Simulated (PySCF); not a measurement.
Gas-phase reaction: 2 SiF2(OH)2 + 3 Si2H6 = 2 SiH2 + 4 H3SiOH + 2 SiHF2

Energies from PySCF, thermal terms from the rigid-rotor harmonic-oscillator model, ideal gas at 1 bar. † marks an energy on the PBE0/def2-TZVP geometry and frequencies. MP2 and CCSD(T) freeze the core. Open shells (unrestricted): SiHF2 (multiplicity 2); the rest are closed-shell singlets. No R ln 2 is added for the mirror-image form of SiF2(OH)2. SiF2(OH)2, H3SiOH, SiHF2: computed as isolated molecules; such fragments, hydroxides, amides, oligomers or adducts are transient or little studied in the gas. MP2 isn't extrapolated to the basis-set limit; its ΔH°(298 K) is 961.1 kJ in def2-SVP and 966.7 kJ in def2-TZVPP. CCSD(T) isn't extrapolated to the basis-set limit; its ΔH°(298 K) is 936.5 kJ in def2-SVP and 956.2 kJ in def2-TZVPP. The harmonic model lacks anharmonicity and excited electronic states, which grow with temperature; levels with a mode under 35 cm⁻¹ are left out. Internal rotation in SiF2(OH)2, Si2H6, H3SiOH is treated as a harmonic vibration of one conformer, which makes the entropy rough.

```json
[
 {"level": "CCSD(T)/def2-SVP†", "ΔE electronic, kJ": "961", "ΔH°(298 K), kJ": "936", "ΔS°(298 K), J/K": "517", "ΔG°(1200 K), kJ": "347"},
 {"level": "CCSD(T)/def2-TZVPP†", "ΔE electronic, kJ": "981", "ΔH°(298 K), kJ": "956", "ΔS°(298 K), J/K": "517", "ΔG°(1200 K), kJ": "367"},
 {"level": "MP2/def2-SVP†", "ΔE electronic, kJ": "986", "ΔH°(298 K), kJ": "961", "ΔS°(298 K), J/K": "517", "ΔG°(1200 K), kJ": "372"},
 {"level": "MP2/def2-TZVPP†", "ΔE electronic, kJ": "991", "ΔH°(298 K), kJ": "967", "ΔS°(298 K), J/K": "517", "ΔG°(1200 K), kJ": "377"},
 {"level": "PBE0/def2-QZVP†", "ΔE electronic, kJ": "1000", "ΔH°(298 K), kJ": "975", "ΔS°(298 K), J/K": "517", "ΔG°(1200 K), kJ": "385"},
 {"level": "r2SCAN/def2-TZVP†", "ΔE electronic, kJ": "1021", "ΔH°(298 K), kJ": "996", "ΔS°(298 K), J/K": "517", "ΔG°(1200 K), kJ": "407"}
]
```
ΔH° is lowest at CCSD(T)/def2-SVP† and highest at r2SCAN/def2-TZVP†. No reference value is set beside these.
